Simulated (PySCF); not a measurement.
Gas-phase reaction: SnF₂ + 2 ClF ⇌ SnF₄ + Cl₂

Method: PySCF energies plus ideal-gas RRHO corrections (1 bar). † marks an energy on the PBE0/def2-TZVP geometry and frequencies. CCSD(T) freezes the core. All species are closed-shell singlets. Sn: scalar-relativistic def2 core potential, no spin-orbit coupling. CCSD(T) isn't extrapolated to the basis-set limit.

```
level               ΔH°(298 K), kJ
------------------  --------------
CCSD(T)/def2-SVP†             -434
PBE0/def2-QZVP†               -423
LDA/def2-TZVP†                -410
ωB97M-V/def2-TZVP†             [?]
ωB97X-V/def2-TZVP†             [?]
```

Question: What belongs in the gaps?

Answer: 
- ωB97M-V/def2-TZVP†, ΔH°(298 K), kJ: -421
- ωB97X-V/def2-TZVP†, ΔH°(298 K), kJ: -433
